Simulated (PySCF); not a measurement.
Ligand exchange on a metal centre used in film growth or etching (Nb OH-NH2). Gas-phase values, no solvent. One relaxed conformer stands for each flexible species; it need not be the lowest. In the def2 sets, heavy atoms carry core potentials. All members: neutral, multiplicity 1. Level: TPSSh-D3(BJ)/def2-TZVP // PBE-D3(BJ)/def2-SVP (PySCF), beside PBE-D3(BJ)/def2-TZVP // PBE-D3(BJ)/def2-SVP (PySCF) at the same geometries.  Orbital energies are measured against the vacuum level.

| species | LUMO, PBE (eV) | LUMO, TPSSh-D3(BJ) (eV) |
|---|---|---|
| [Nb(OH)5] | -2.52 | -2.14 |
| [Nb(OH)4(NH2)] | -2.36 | -1.98 |
| [Nb(OH)3(NH2)2] | -2.20 | -1.80 |
| [Nb(OH)2(NH2)3] | -2.01 | withheld |
| [Nb(NH2)5] | -1.72 | -1.34 |
| [Nb(OH)(NH2)4] | -1.69 | -1.30 |

Task: Fit y = a + b·x, y being the LUMO at the first level, to the 5 complete rows by least squares, with x = the PBE value in eV. Give a, b and the rms residual, and predict the withheld value.

Result: Means of the 5 rows: x̄ = -2.098, ȳ = -1.712 eV. Σ(x − x̄)² = 0.56648 and Σ(x − x̄)(y − ȳ) = 0.56852, so b = 1.004 and a = ȳ − b·x̄ = 0.394 eV. The rms residual is 0.008 eV. At x = -2.01 the line gives -1.62 eV. The run for [Nb(OH)2(NH2)3] gave -1.61 eV, so the line is off by 0.01 eV, within twice the rms residual.

Codes: PySCF.
